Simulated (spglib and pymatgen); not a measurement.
# Ca2HN structure problem

An unreduced description of a crystal follows.

```
Ca2HN
1.0
    5.58257    -6.20127    -5.67025
    7.72462    -7.15906     6.46042
   -6.36364     3.14065    -0.72575
Ca H N
8 4 4
Direct
  0.46850   0.06403   0.65249
  0.46850   0.06403   0.10465
  0.94458   0.01619   0.05681
  0.94458   0.56403   0.60465
  0.94458   0.01619   0.50897
  0.46850   0.51619   0.55681
  0.49242   0.56403   0.15249
  0.92066   0.51619   0.00897
  0.70654   0.04011   0.58073
  0.20654   0.54011   0.58073
  0.20654   0.54011   0.08073
  0.20654   0.04011   0.08073
  0.70654   0.54011   0.08073
  0.70654   0.54011   0.58073
  0.70654   0.04011   0.08073
  0.20654   0.04011   0.58073
```

Problem. What is the symmetry of this crystal? Give space group, standard cell and sites.

Solution. Cubic, point group m-3m, Pearson symbol cF64; the primitive cell holds 16 atoms. Sites, in one of the equivalent choices of origin:

Space group Fd-3m, origin choice 1 (No. 227); a = 10.088 Å, b = 10.088 Å, c = 10.088 Å, α = 90.00°, β = 90.00°, γ = 90.00°

| atom | site | symmetry | x | y | z |
|---|---|---|---|---|---|
| Ca | 32e | .3m | 0.3870 | 0.3870 | 0.3870 |
| H | 16c | .-3m | 0.1250 | 0.1250 | 0.1250 |
| N | 16d | .-3m | 0.6250 | 0.6250 | 0.6250 |

The structure is the DFT-relaxed one (GGA, GGA+U or r2SCAN) of Materials Project entry mp-24119. Worked out with spglib and pymatgen to 0.01 Å.
